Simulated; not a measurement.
Sensitivity of a calculation on Rb2PdF6 (Fm-3m, 9 atoms in the cell) to its settings

```
CELL_PARAMETERS angstrom
      0.00000     4.00319     4.00319
      4.00319     0.00000     4.00319
      4.00319     4.00319     0.00000
ATOMIC_POSITIONS crystal
  Rb 0.25000 0.25000 0.25000
  Rb 0.75000 0.75000 0.75000
  Pd 0.00000 0.00000 0.00000
  F  0.76300 0.23700 0.23700
  F  0.23700 0.76300 0.76300
  F  0.23700 0.76300 0.23700
  F  0.76300 0.23700 0.76300
  F  0.23700 0.23700 0.76300
  F  0.76300 0.76300 0.23700
```

Base run A: r2SCAN, default PAW files made with PBE, self-consistent single point.

Its settings: basis.ecutwfc = 500 eV; kpoints.mp_grid.grid = 4 4 4; hamiltonian.xc = r2scan; hamiltonian.pseudopotentials = {kind: paw} (the program's default PAW files); scf.occupations.method = gaussian; scf.occupations.width = 0.1 eV.

The starting cell was generated: these elements placed on a structure prototype, without a prior relaxation; it need not be a known phase or ordering of this composition. In the base run, with a pressure of about 8 GPa the cell is away from its equilibrium volume at this level. The program's pressure includes its estimate of the finite-basis (Pulay) stress.

ΔF is the free energy per atom less that of run A. 

Run A gave: pressure (GPa) 7.96; largest force (eV/Å) 0.275; gap on the mesh (eV) 2.781; k-points 8; valence electrons 78.

Runs:
- B: kpoints.mp_grid.grid: 4 4 4 → 3 3 3
- C: 2 x 1 x 1 supercell, mesh divided to match; kpoints.mp_grid.grid: 4 4 4 → 2 4 4
- D: crystal.symmetry.detect: default → false
- E: scf.algorithm: default → direct_min
- F: scf.mixing.algorithm: default (the program chose MSR1) → msr1; scf.mixing.ndim: default → 12

Task: What does run B change against A?

Result: The free energy stays essentially unchanged (within 1 meV/atom), the pressure stays at 7.96 GPa, the largest force stays at 0.275 eV/Å and the gap on the mesh goes from 2.781 to 2.966 eV.

```csv
run,ΔF (meV/atom),pressure (GPa),largest force (eV/Å),gap on the mesh (eV),k-points,valence electrons
A,0.00,7.96,0.275,2.781,8,78
B,0.05,7.96,0.275,2.966,4,78
C,0.00,7.96,0.275,2.781,8,156
D,0.00,7.96,0.276,2.781,36,78
E,0.00,7.96,0.275,2.781,8,78
F,0.00,7.96,0.275,2.781,8,78
```

Keys are those of the program.
